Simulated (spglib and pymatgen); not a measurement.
A powder of K4NaCl5 is tetragonal.

Simulated powder pattern, Cu Kα, λ = 1.54184 Å (kinematic, ideal powder, no thermal factors, no anomalous dispersion; the 18 strongest lines at most, above 1 %, up to 2θ = 90°):

```
2θ (°)  I/Imax (%)
------  ----------
24.96          1.9
25.87          1.5
28.75           52
28.98          100
36.25          1.6
41.28           68
41.45           32
51.22           32
59.54          5.0
60.06          8.9
67.56           13
67.92           12
68.05           12
75.13          9.1
75.49           17
89.65          5.7
```

Q: What lattice and cell parameters give these lines?

A: Centring I, a = b = 9.743 Å, c = 6.211 Å, α = β = γ = 90.00°. Lines: 24.96° (121)+(211), 25.87° (220), 28.75° (002), 28.98° (130)+(310), 36.25° (321)+(231), 41.28° (132)+(312), 41.45° (420)+(240), 51.22° (422)+(242), 59.54° (004), 60.06° (260)+(620), 67.56° (134)+(314), 67.92° (262)+(622), 68.05° (550)+(710), 75.13° (424)+(244), 75.49° (552)+(712), 89.65° (264)+(624). The structure behind the pattern has space group I4/m (No. 87); the lines alone need not fix it.

The structure is the DFT-relaxed one (GGA, GGA+U or r2SCAN) of Materials Project entry mp-1223871. Worked out with spglib and pymatgen to 0.01 Å.
